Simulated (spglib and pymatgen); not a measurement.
```
CELL_PARAMETERS angstrom
     -2.04427     2.04427     4.36737
      2.04427    -2.04427     4.36737
      2.04427     2.04427    -4.36737
ATOMIC_POSITIONS crystal
  Ti 0.75000 0.25000 0.50000
  Ti 0.25000 0.75000 0.50000
  Ti 0.50000 0.50000 0.00000
  In 0.00000 0.00000 0.00000
```

Question: Convert this structure to an XYZ file.

Answer: 
```xyz
4
Lattice="-2.0443 2.0443 4.3674 2.0443 -2.0443 4.3674 2.0443 2.0443 -4.3674" Properties=species:S:1:pos:R:3 pbc="T T T"
Ti     0.0000     2.0443     2.1837
Ti     2.0443     0.0000     2.1837
Ti     0.0000     0.0000     4.3674
In     0.0000     0.0000     0.0000
```

Structure: Materials Project mp-1187541, relaxed with DFT. Analysis: spglib and pymatgen, 0.01 Å.
